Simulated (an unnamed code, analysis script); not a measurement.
# EuCd2P2: spin spirals and exchange, part 2 of 2

Does a spiral lie below the collinear start of EuCd2P2, and how stiff are the moments?

unnamed code; PBEsol with U = 6 eV on Eu f (ortho-atomic projectors), PAW set soft_1 (files made for PBE).

So far. Step 2 (Starting state): The run ends ferromagnetic, with a net moment of 7 μB a cell. With one Eu atom carrying the moment, parallel order of its images is forced by the cell, not found. Step 3 (q = (0, 0, 0)): The largest moment is 6.88 μB, against 6.88 μB in the collinear run.

## Step 4: q = (0, 0, 0.5)

Level of this step: unnamed-code DFT, spin spiral by the generalised Bloch theorem, no spin-orbit coupling; PBEsol+U, PAW set soft_1; PAW set soft_1 (unnamed code).

Only q changes. The cell stays that of the crystal, since the generalised Bloch theorem carries the rotation from cell to cell.

Input file input.yaml:

```yaml
crystal:
  lattice:
    - [4.3397285508, 0.0, 0.0]
    - [-2.1698642754, 3.7583151705, 0.0]
    - [0.0, 0.0, 7.13261692]
  atoms:
    - { symbol: Eu, position: [0.0, 0.0, 0.0], spin: 6.88, spin_axis: [1.0, 0.0, 0.0] }
    - { symbol: Cd, position: [0.66666667, 0.33333333, 0.36159118] }
    - { symbol: Cd, position: [0.33333333, 0.66666667, 0.63840882] }
    - { symbol: P, position: [0.66666667, 0.33333333, 0.75297234] }
    - { symbol: P, position: [0.33333333, 0.66666667, 0.24702766] }
kpoints:
  mp_grid: { grid: [12, 12, 4] }
hamiltonian:
  xc: pbesol
  hubbard:
    projectors: ortho-atomic
    sites: [{ species: Eu, l: f, u_eff: 6.0 }]
  pseudopotentials: { kind: paw, paw: { folder: soft_1 }, xc_functional: pbe }
scf:
  occupations: { method: fermi_dirac, width: 0.05 }
  max_iter: 120
  convergence: { dr2_threshold: 1.0e-08 }
basis:
  ecutwfc: 420.0
magnetization:
  noncollinear: true
  spin_spiral: { q: [0.0, 0.0, 0.5] }
checkpoint:
  read: start
```

Command:

```
$ dft run input.yaml --threads 4 --pin off --max-ram 11264MiB --backend cpu --events-out ev --progress --plain --runs-dir out
```

Numbers of over 12 decimals in the logs are rounded to 6 here.

The log of the run:

```text
[...]
Crystal: 5 atoms, lattice volume = 116.333 Å³
Basis set: ecut = 420 eV, 2273 PW (Γ)
Bands: 82, of which v1, the nominal top of the filled ones, is band 67 counted from 1 (66 counted from 0)
Symmetry: 1 space group operations
k-points: 576
[...]
SCF iter   6: F=-26516.017882 eV  HF=-26516.017882 eV  |F-HF|=7.97e-10  |Δ(HF+E_count)|=   1.53e-7  Δρ=1.39e-6  dr2=2.16e-9  dr2_m=7.02e-10  ethr=1.49e-11  |M|=6.97e0 ∫|m|=7.16e0 μB  |m|>n=0.0e0 m-floor=0.0e0 τ_xc=7.6e-4 mc-row=0.0e0  ⟨swp⟩=5.0  Hψ=193182  notcnv=0
SCF 1 converged in 6 iterations: F = -26516.017882 eV  dr2 = 2.16e-9
[...]
SCF converged after 6 iterations
Magnetization: |M| = 6.9704 μB,  M = (+6.9704, +0.0000, +0.0000) μB
Absolute magnetization: 7.1621 μB (∫|m|, with the PAW one-centre terms)
  site 0: m = (+6.8845, +0.0000, +0.0000) μB, |m| = 6.8845 μB  (R = 1.26 Å)
  site 1: m = (-0.0012, +0.0027, -0.0000) μB, |m| = 0.0029 μB  (R = 1.09 Å)
  site 2: m = (-0.0012, -0.0027, -0.0000) μB, |m| = 0.0029 μB  (R = 1.09 Å)
  site 3: m = (-0.0127, -0.0125, -0.0000) μB, |m| = 0.0178 μB  (R = 1.09 Å)
  site 4: m = (-0.0127, +0.0125, -0.0000) μB, |m| = 0.0178 μB  (R = 1.09 Å)
Free energy (F): -26516.017882 eV
[...]
Internal energy: -26516.017851 eV  (E = F + TS)
E sigma→0 (E₀):  -26516.017867 eV
Entropy (-TS):   -0.000031 eV (-0.006 meV/atom)
Fermi energy:    10.885302 eV
[...]
```

Run time: 14 min. Hardware: 4 threads of Arm Neoverse N1, shared host; peak memory 10 GiB; 54 min of CPU time.

The energy of the cell lies 0.098 meV above that at q = 0, and the largest moment is 6.88 μB against 6.88 μB.

## Step 5: q = (0.167, 0, 0)

input.yaml: that of step 4 with these lines changed.

```diff
@@ -27,3 +27,3 @@
   noncollinear: true
-  spin_spiral: { q: [0.0, 0.0, 0.5] }
+  spin_spiral: { q: [0.16666667, 0.0, 0.0] }
 checkpoint:
```

The log of the run:

```text
[...]
Crystal: 5 atoms, lattice volume = 116.333 Å³
Basis set: ecut = 420 eV, 2273 PW (Γ)
Bands: 82, of which v1, the nominal top of the filled ones, is band 67 counted from 1 (66 counted from 0)
Symmetry: 1 space group operations
k-points: 576
[...]
site 2: m = (-0.0020, -0.0003, -0.0000) μB, |m| = 0.0020 μB  (R = 1.09 Å)
  site 3: m = (-0.0215, -0.0004, -0.0000) μB, |m| = 0.0215 μB  (R = 1.09 Å)
  site 4: m = (-0.0215, +0.0004, -0.0000) μB, |m| = 0.0215 μB  (R = 1.09 Å)
Free energy (F): -26516.017145 eV
[...]
Internal energy: -26516.017109 eV  (E = F + TS)
E sigma→0 (E₀):  -26516.017127 eV
Entropy (-TS):   -0.000036 eV (-0.007 meV/atom)
Fermi energy:    10.898639 eV
[...]
[key lines of the parts left out:]
SCF converged after 5 iterations
Magnetization: |M| = 6.9870 μB,  M = (+6.9870, -0.0000, +0.0000) μB
```

Wall time 13 min (4 threads); peak memory 10 GiB; 51 min of CPU time.

The energy of the cell lies 0.835 meV above that at q = 0, and the largest moment is 6.88 μB against 6.88 μB.

## Step 6: q = (0.333, 0, 0.5)

input.yaml: that of step 5 with these lines changed.

```diff
@@ -27,3 +27,3 @@
   noncollinear: true
-  spin_spiral: { q: [0.16666667, 0.0, 0.0] }
+  spin_spiral: { q: [0.33333333, 0.0, 0.5] }
 checkpoint:
```

The log of the run:

```text
[...]
Crystal: 5 atoms, lattice volume = 116.333 Å³
Basis set: ecut = 420 eV, 2273 PW (Γ)
Bands: 82, of which v1, the nominal top of the filled ones, is band 67 counted from 1 (66 counted from 0)
Symmetry: 1 space group operations
k-points: 576
[...]
site 2: m = (+0.0013, -0.0004, -0.0000) μB, |m| = 0.0014 μB  (R = 1.09 Å)
  site 3: m = (-0.0047, -0.0112, -0.0000) μB, |m| = 0.0122 μB  (R = 1.09 Å)
  site 4: m = (-0.0047, +0.0112, -0.0000) μB, |m| = 0.0122 μB  (R = 1.09 Å)
Free energy (F): -26516.015241 eV
[...]
Internal energy: -26516.015216 eV  (E = F + TS)
E sigma→0 (E₀):  -26516.015228 eV
Entropy (-TS):   -0.000025 eV (-0.005 meV/atom)
Fermi energy:    10.874602 eV
[...]
[key lines of the parts left out:]
SCF converged after 6 iterations
Magnetization: |M| = 6.8612 μB,  M = (+6.8612, +0.0000, +0.0000) μB
```

Elapsed: 14 min, on 4 threads; peak memory 10 GiB; 55 min of CPU time.

The energy of the cell lies 2.74 meV above that at q = 0, and the largest moment is 6.88 μB against 6.88 μB.

## Step 7: q = (0.5, 0, 0.5)

input.yaml: that of step 6 with these lines changed.

```diff
@@ -27,3 +27,3 @@
   noncollinear: true
-  spin_spiral: { q: [0.33333333, 0.0, 0.5] }
+  spin_spiral: { q: [0.5, 0.0, 0.5] }
 checkpoint:
```

The log of the run:

```text
[...]
Crystal: 5 atoms, lattice volume = 116.333 Å³
Basis set: ecut = 420 eV, 2273 PW (Γ)
Bands: 82, of which v1, the nominal top of the filled ones, is band 67 counted from 1 (66 counted from 0)
Symmetry: 1 space group operations
k-points: 576
[...]
site 2: m = (+0.0021, +0.0002, -0.0000) μB, |m| = 0.0021 μB  (R = 1.09 Å)
  site 3: m = (+0.0027, -0.0105, +0.0000) μB, |m| = 0.0108 μB  (R = 1.09 Å)
  site 4: m = (+0.0027, +0.0105, +0.0000) μB, |m| = 0.0108 μB  (R = 1.09 Å)
Free energy (F): -26516.014556 eV
[...]
Internal energy: -26516.014530 eV  (E = F + TS)
E sigma→0 (E₀):  -26516.014543 eV
Entropy (-TS):   -0.000026 eV (-0.005 meV/atom)
Fermi energy:    10.873698 eV
[...]
[key lines of the parts left out:]
SCF converged after 7 iterations
Magnetization: |M| = 6.7247 μB,  M = (+6.7247, -0.0000, +0.0000) μB
```

It took 16 min on 4 threads; peak memory 10 GiB; 62 min of CPU time.

The energy of the cell lies 3.42 meV above that at q = 0, and the largest moment is 6.88 μB against 6.88 μB.

The other 5 runs of this kind were made alike; their results stand in the table below.

## Step 8: Side runs that gave no result

| changed | outcome |
| --- | --- |
| none (memory cap of the command) | refused or stopped by the program |

## Step 9: E(q)

```csv
q (reciprocal lattice),path length (1/Å),E(q) − E(0) (meV a magnetic atom),|m| Eu no. 1 (μB)
"(0, 0, 0)",0.000,0.00,6.88
"(0.167, 0, 0)",0.279,0.84,6.88
"(0.333, 0, 0)",0.557,2.43,6.88
"(0.5, 0, 0)",0.836,3.24,6.88
"(0.333, 0.333, 0)",1.319,4.17,6.88
"(0.167, 0.167, 0)",1.801,2.08,6.88
"(0, 0, 0)",2.284,0.00,6.88
"(0, 0, 0.5)",2.724,0.10,6.88
"(0.167, 0, 0.5)",3.003,1.08,6.88
"(0.333, 0, 0.5)",3.281,2.74,6.88
"(0.5, 0, 0.5)",3.560,3.42,6.88
```

With one magnetic atom a cell, ħω(q) = 4 [E(q) − E(0)] / (M sin²θ) gives frozen-magnon energies, M being the cell's moment at q = 0.

4 [E(q) - E(0)] / (M sin^2 theta), M the cell's moment at q = 0. The magnon branches at the labelled points (meV):

```csv
point,branch 1
Γ,0.0
M,1.9
K,2.4
Γ,0.0
A,0.1
L,2.0
```

## Step 10: A spin model

For rigid moments E(q) is a sum of cosines over neighbour shells, so a fit gives the couplings, and from them an ordering temperature.

E = −Σ J e·e over ordered pairs (each pair twice, J > 0 for parallel moments) is fitted to 9 points (copies by symmetry counted).

The fitted shells:

```csv
pair,distance (Å),neighbours a magnetic atom,J (meV)
Eu-Eu,4.34,6,0.444
Eu-Eu,7.133,2,0.0605
Eu-Eu,7.517,6,-0.0363
Eu-Eu,8.349,12,-0.0039
Eu-Eu,8.68,6,0.0264
```

Numbers from this step:

| Property | Result |
| --- | --- |
| r.m.s. miss of the fit | 0.04062 meV |
| ordering temperature, mean field | 20.72 K |
| wavevector of the mean-field order | 0, 0, 0 reciprocal lattice |

Spin-wave stiffness from the fitted shells (meV Å²):

```
6.99 0.00 0.00
0.00 6.99 0.00
0.00 0.00 1.08
```

Classical unit spins, 512 spins, heat-bath sweeps. The value by temperature:

```csv
temperature (K),heat capacity (kB a spin),order along the typed pattern,net moment
2.49,1.06,0.909,0.909
3.33,0.978,0.882,0.882
4.16,1.05,0.845,0.845
5.00,1.04,0.815,0.815
5.84,1.14,0.768,0.768
6.68,1.15,0.733,0.733
7.52,1.19,0.699,0.699
8.35,1.30,0.625,0.625
9.19,1.43,0.596,0.596
10.03,1.39,0.535,0.535
10.87,1.45,0.463,0.463
11.71,1.63,0.392,0.392
12.55,1.64,0.332,0.332
13.38,1.69,0.260,0.260
14.22,1.49,0.215,0.215
15.06,1.26,0.177,0.177
15.90,1.07,0.144,0.144
16.74,0.894,0.131,0.131
17.57,0.713,0.114,0.114
18.41,0.699,0.107,0.107
19.25,0.590,0.0973,0.0973
20.09,0.494,0.0953,0.0953
20.93,0.472,0.0886,0.0886
21.77,0.409,0.0851,0.0851
```

## Step 11: Summary of results

```json
{"highest frozen magnon on the path": "2.38 meV", "lowest point of the path": "q = 0", "highest point": "4.17 meV a magnetic atom", "J of the nearest shell": "0.444 meV", "mean-field temperature": "20.7 K", "Monte Carlo, heat-capacity peak": "12.7 K"}
```

In words: No spiral that was run lies below the ferromagnetic state at q = 0, and winding the moments costs up to 4.17 meV a magnetic atom. The moments change by at most 1 % from their size at q = 0, so they are well localised. The fit misses by 0.97 % of the energy range, so the shells describe the path well, though few points can't fix distant couplings. Classical Monte Carlo puts the peak at 0.61 of the mean-field value; the small cell shifts the peak somewhat. The model orders ferromagnetically, while the measured transition is not named as a ferromagnet's, so the order itself may be missed. The temperatures are those of classical unit spins, and mean field runs high. For localised spins S a factor (S + 1)/S is a common correction upwards. The 10 spiral runs took 2.3 h of wall time, added up. On f shells a spiral can end in a higher orbital state at some q, which shows as jumps in E(q).

Comparison with the measured values:

| quantity | measured | PBEsol with U = 6 eV on Eu f (ortho-atomic projectors), PAW set soft_1 (files made for PBE), Monte Carlo on the fit |
| --- | --- | --- |
| ordering temperature (K) | 11.5 | 12.7 (+10.7 %) |

Measured values from arxiv:2209.10606 (2022).

Verdict: The ordering temperature is off by +10.7 %: fair agreement. No cell relaxation is part of this session.

[Logs and program files are shortened in this print: banners, set-up blocks, solver, clock and traceback lines can be left out without a mark of their own.]

[Logs are printed without paths, hosts, clocks, repeated set-up lines and the standing remarks that a program may print on its own settings, such as how far it seeks lower states.]

[Hosts, paths, dates, database ids (printed as entryN), source tags and the programs' standing remarks are cut or masked in the printed files.]
